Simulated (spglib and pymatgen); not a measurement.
Given:

```cif
data_Lu6O12Te
_chemical_formula_sum 'Lu6 Te1 O12'
_space_group_name_H-M_alt 'P 1'
_space_group_IT_number 1
_cell_length_a 6.27781
_cell_length_b 6.27781
_cell_length_c 6.27781
_cell_angle_alpha 98.833
_cell_angle_beta 98.833
_cell_angle_gamma 98.833
loop_
_space_group_symop_operation_xyz
  'x, y, z'
loop_
_atom_site_label
_atom_site_type_symbol
_atom_site_fract_x
_atom_site_fract_y
_atom_site_fract_z
_atom_site_occupancy
Lu1 Lu 0.14461 0.31881 0.60926 1
Lu2 Lu 0.85539 0.68119 0.39074 1
Lu3 Lu 0.60926 0.14461 0.31881 1
Lu4 Lu 0.39074 0.85539 0.68119 1
Lu5 Lu 0.31881 0.60926 0.14461 1
Lu6 Lu 0.68119 0.39074 0.85539 1
Te1 Te 0.00000 0.00000 0.00000 1
O1 O 0.03649 0.92329 0.69910 1
O2 O 0.96351 0.07671 0.30090 1
O3 O 0.69910 0.03649 0.92329 1
O4 O 0.30090 0.96351 0.07671 1
O5 O 0.92329 0.69910 0.03649 1
O6 O 0.07671 0.30090 0.96351 1
O7 O 0.17733 0.59084 0.42883 1
O8 O 0.82267 0.40916 0.57117 1
O9 O 0.42883 0.17733 0.59084 1
O10 O 0.57117 0.82267 0.40916 1
O11 O 0.59084 0.42883 0.17733 1
O12 O 0.40916 0.57117 0.82267 1
```

### Question
Determine the space group and list the independent atoms.

### Answer
Trigonal, point group -3, Pearson symbol hR19; the primitive cell holds 19 atoms. Sites, in one of the equivalent choices of origin:

Space group R-3, hexagonal axes (No. 148); a = b = 9.535 Å, c = 9.051 Å, α = β = 90.00°, γ = 120.00°

```
atom  site  symmetry       x       y       z
----  ----  --------  ------  ------  ------
Lu     18f         1  0.1204  0.4150  0.0242
Te      3a       -3.  0.0000  0.0000  0.0000
O      18f         1  0.1872  0.0370  0.1137
O      18f         1  0.1918  0.2217  0.3990
```

Structure: Materials Project mp-755804, relaxed with DFT. Analysis: spglib and pymatgen, 0.01 Å.
